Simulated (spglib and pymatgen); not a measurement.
Simulated powder pattern, Cu Kα1, λ = 1.54056 Å (kinematic, ideal powder, no thermal factors, no anomalous dispersion; the 14 strongest lines at most, above 1 %, up to 2θ = 90°):

| 2θ (°) | I/Imax (%) |
|---|---|
| 22.60 | 29 |
| 25.91 | 100 |
| 33.13 | 39 |
| 34.19 | 11 |
| 35.09 | 15 |
| 40.48 | 61 |
| 41.76 | 43 |
| 47.56 | 27 |
| 53.27 | 13 |
| 54.94 | 28 |
| 63.97 | 9.5 |
| 65.12 | 23 |
| 83.48 | 9.2 |
| 83.66 | 15 |

Q: Pick the candidate that matches the pattern.
A) PbS, R3m, hexagonal axes (No. 160), a = b = 4.2253 Å, c = 10.3558 Å, α = β = 90.00°, γ = 120.00°
B) ErS2, P4/nmm, origin choice 1 (No. 129), a = b = 3.8208 Å, c = 7.8621 Å, α = β = γ = 90.00°
C) ErSi2, P6/mmm (No. 191), a = b = 4.0701 Å, c = 3.8615 Å, α = β = 90.00°, γ = 120.00°
D) Er2S3, P2₁/m (No. 11), a = 10.9026 Å, b = 3.8908 Å, c = 11.1598 Å, α = γ = 90.00°, β = 108.86°

A: B, ErS2, P4/nmm, origin choice 1 (No. 129), a = b = 3.8208 Å, c = 7.8621 Å, α = β = γ = 90.00°

Other candidates: PbS, DFT-relaxed, Materials Project mp-1057015; ErSi2, DFT-relaxed, Materials Project mp-2145; Er2S3, DFT-relaxed, Materials Project mp-9092.

Coordinates from mp-1018687 of the Materials Project (computed, not measured). Analysis: spglib and pymatgen, 0.01 Å.
